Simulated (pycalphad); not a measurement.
Computed with pycalphad from the COST 507 light-alloy database (1999), at 1 atm. The data set is of 1999 and partly superseded. Kinetics are ignored, which matters at the lower temperatures.

Q: How does the equilibrium phase assembly of Zn-6.622Cu (wt.%) change on cooling from 850 K to 310 K?

A: 
| T (K) | phases above | phases below |
|---|---|---|
| 811.6 | liquid | hcp + liquid |
| 694.4 | hcp + liquid | hcp + hcp (Zn) |
Changes were sought between steps of 20 K, so a narrower field can be missed.

In Cu-Zn the hcp model also describes the ε phase near CuZn₄.
